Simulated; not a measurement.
Someone proposes this structure and relaxes it. Al(Me)2(OH2) (intended: bonds 2 Al–C, 1 Al–O, 6 C–H, 2 H–O), all coordinates scaled by 0.88.

```xyz
12

Al     0.3596     0.6440     0.5075
C      1.4911     0.0252    -0.7488
H      1.4648    -0.9357    -0.8503
H      2.3965     0.2316    -0.4855
H      1.3831     0.3962    -1.6341
C     -0.7088    -0.5526     1.3393
H     -1.0047    -1.2928     0.7921
H     -1.5059    -0.1491     1.7083
H     -0.2517    -0.9500     2.0882
O     -0.9793     0.9485    -0.6992
H     -0.9105     1.0014    -1.5416
H     -1.7342     0.6334    -0.4757
```
Charge 0, spin multiplicity 2.

Q: Does this structure survive relaxation with PBE0-D3(BJ)/def2-TZVP, unrestricted, and what comes out?

A: After 19 energy evaluations the energy has fallen by 94.6 kcal/mol and the intended bonds are there. The end point (Cs): minimum.

Final geometry:
```xyz
12

Al     0.3030     0.7695     0.5037
C      1.6077     0.0731    -0.8227
H      1.2211    -0.8088    -1.3512
H      2.5306    -0.2407    -0.3240
H      1.9012     0.8161    -1.5716
C     -0.7150    -0.5714     1.5582
H     -1.0169    -1.4303     0.9435
H     -1.6133    -0.1590     2.0296
H     -0.0979    -0.9696     2.3703
O     -1.2118     1.0972    -0.8831
H     -0.9225     0.8643    -1.7733
H     -1.9864     0.5598    -0.6793
```

At the end point <S²> = 0.75. Bonds are judged by distance (1.2 times the sum of covalent radii, 1.32 for bridging hydrogen, 1.5 where pieces are held stiffly; atoms across a flat four-ring of two O, N, S or halogen bridges, and doubly bridged s-block atoms, are not joined).
